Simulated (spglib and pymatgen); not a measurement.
Space group Fm-3m (No. 225); a = b = c = 8.762 Å, α = β = γ = 90.00°

```json
[
 {"atom": "K", "site": "8c", "symmetry": "-43m", "x": "0.2500", "y": "0.2500", "z": "0.2500"},
 {"atom": "K", "site": "4b", "symmetry": "m-3m", "x": "0.5000", "y": "0.5000", "z": "0.5000"},
 {"atom": "Fe", "site": "4a", "symmetry": "m-3m", "x": "0.0000", "y": "0.0000", "z": "0.0000"},
 {"atom": "F", "site": "24e", "symmetry": "4m.m", "x": "0.0000", "y": "0.0000", "z": "0.2203"}
]
```

Q: List all atoms of the conventional cell.

A: 40 atoms, in fractional coordinates:

```csv
atom,x,y,z
K,0.2500,0.2500,0.2500
K,0.2500,0.2500,0.7500
K,0.2500,0.7500,0.2500
K,0.2500,0.7500,0.7500
K,0.7500,0.2500,0.2500
K,0.7500,0.2500,0.7500
K,0.7500,0.7500,0.2500
K,0.7500,0.7500,0.7500
K,0.0000,0.0000,0.5000
K,0.0000,0.5000,0.0000
K,0.5000,0.0000,0.0000
K,0.5000,0.5000,0.5000
Fe,0.0000,0.0000,0.0000
Fe,0.0000,0.5000,0.5000
Fe,0.5000,0.0000,0.5000
Fe,0.5000,0.5000,0.0000
F,0.0000,0.0000,0.2203
F,0.0000,0.0000,0.7797
F,0.0000,0.2203,0.0000
F,0.0000,0.2797,0.5000
F,0.0000,0.5000,0.2797
F,0.0000,0.5000,0.7203
F,0.0000,0.7203,0.5000
F,0.0000,0.7797,0.0000
F,0.2203,0.0000,0.0000
F,0.2203,0.5000,0.5000
F,0.2797,0.0000,0.5000
F,0.2797,0.5000,0.0000
F,0.5000,0.0000,0.2797
F,0.5000,0.0000,0.7203
F,0.5000,0.2203,0.5000
F,0.5000,0.2797,0.0000
F,0.5000,0.5000,0.2203
F,0.5000,0.5000,0.7797
F,0.5000,0.7203,0.0000
F,0.5000,0.7797,0.5000
F,0.7203,0.0000,0.5000
F,0.7203,0.5000,0.0000
F,0.7797,0.0000,0.0000
F,0.7797,0.5000,0.5000
```

Coordinates from mp-1111491 of the Materials Project (computed, not measured). (spglib and pymatgen; tolerance 0.01 Å.)
